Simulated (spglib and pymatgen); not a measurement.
```cif
data_Cs16F40Mg12
_chemical_formula_sum 'Cs16 Mg12 F40'
_space_group_name_H-M_alt 'Cmce'
_space_group_IT_number 64
_space_group_name_Hall '-C 2ac 2'
_cell_length_a 6.12008
_cell_length_b 14.52580
_cell_length_c 13.60784
_cell_angle_alpha 90.000
_cell_angle_beta 90.000
_cell_angle_gamma 90.000
loop_
_space_group_symop_operation_xyz
  'x, y, z'
  '-x, -y, -z'
  '-x+1/2, -y, z+1/2'
  'x+1/2, y, -z+1/2'
  'x, -y, -z'
  '-x, y, z'
  '-x+1/2, y, -z+1/2'
  'x+1/2, -y, z+1/2'
  'x+1/2, y+1/2, z'
  '-x+1/2, -y+1/2, -z'
  '-x, -y+1/2, z+1/2'
  'x, y+1/2, -z+1/2'
  'x+1/2, -y+1/2, -z'
  '-x+1/2, y+1/2, z'
  '-x, y+1/2, -z+1/2'
  'x, -y+1/2, z+1/2'
loop_
_atom_site_label
_atom_site_type_symbol
_atom_site_symmetry_multiplicity
_atom_site_Wyckoff_symbol
_atom_site_fract_x
_atom_site_fract_y
_atom_site_fract_z
_atom_site_occupancy
Cs1 Cs 8 f 0.00000 0.24570 0.10770 1
Cs2 Cs 8 f 0.00000 0.05090 0.36110 1
Mg1 Mg 8 f 0.00000 0.38330 0.34280 1
Mg2 Mg 4 a 0.00000 0.00000 0.00000 1
F1 F 16 g 0.29000 0.40340 0.04010 1
F2 F 8 f 0.00000 0.02610 0.14280 1
F3 F 8 f 0.00000 0.25160 0.35060 1
F4 F 8 e 0.25000 0.39030 0.25000 1
```

### Question
Decompose the zone-centre vibrations into irreducible representations and say which are IR or Raman active.

### Answer
Point group mmm, 34 atoms in the primitive cell, 102 modes. Γ = 14Ag + 10B1g + 9B2g + 15B3g + 10Au + 17B1u + 16B2u + 11B3u. Acoustic: B1u + B2u + B3u. IR active: 16B1u + 15B2u + 10B3u. Raman active: 14Ag + 10B1g + 9B2g + 15B3g. Silent: 10Au. (Labels as in phonopy's character tables, standard setting.)

### Question
Which tensor components does the point group allow?

### Answer
```
Quantity                                                                               Result
------------------------  -------------------------------------------------------------------
Point group                                                                               mmm
Centre of inversion                                                                       yes
Chiral (Sohncke) group                                                                     no
Spontaneous polarisation                                                            forbidden
Dielectric tensor                                       3 independent; non-zero ε11, ε22, ε33
Piezoelectric tensor                                                                 all zero
Elastic tensor            9 independent; non-zero C11, C12, C13, C22, C23, C33, C44, C55, C66
```

(Cartesian frame: a along x, b in the xy plane; Voigt indices.)

Coordinates from mp-5476 of the Materials Project (computed, not measured). Analysis: spglib and pymatgen, 0.01 Å.
